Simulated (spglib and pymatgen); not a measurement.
Space group R-3, hexagonal axes (No. 148); a = b = 15.395 Å, c = 10.757 Å, α = β = 90.00°, γ = 120.00°

```tsv
atom	site	symmetry	x	y	z
Er	3b	-3.	0.0000	0.0000	0.5000
Er	18f	1	0.1531	0.0417	0.1331
Co	3a	-3.	0.0000	0.0000	0.0000
I	18f	1	0.1279	0.1777	0.3379
I	18f	1	0.3152	0.2353	0.0090
```

Task: List the spots of the zero-order Laue zone for the beam along [001].

Result: one of each Friedel pair, out to 0.47 1/Å (kinematic intensities, thin crystal, no double diffraction; above 0.5 % of the strongest):

```csv
hkl,g (1/Å),d (Å),I (%)
2 -1 0,0.130,7.698,12
110,0.130,7.698,12
1 -2 0,0.130,7.698,12
4 -2 0,0.260,3.849,1.9
220,0.260,3.849,1.9
2 -4 0,0.260,3.849,1.9
5 -1 0,0.344,2.909,4.6
4 -5 0,0.344,2.909,4.6
140,0.344,2.909,4.6
600,0.450,2.222,0.9
6 -6 0,0.450,2.222,0.9
060,0.450,2.222,0.9
7 -5 0,0.468,2.135,100
520,0.468,2.135,100
2 -7 0,0.468,2.135,100
```

Structure: Materials Project mp-1105583, relaxed with DFT. Worked out with spglib and pymatgen to 0.01 Å.
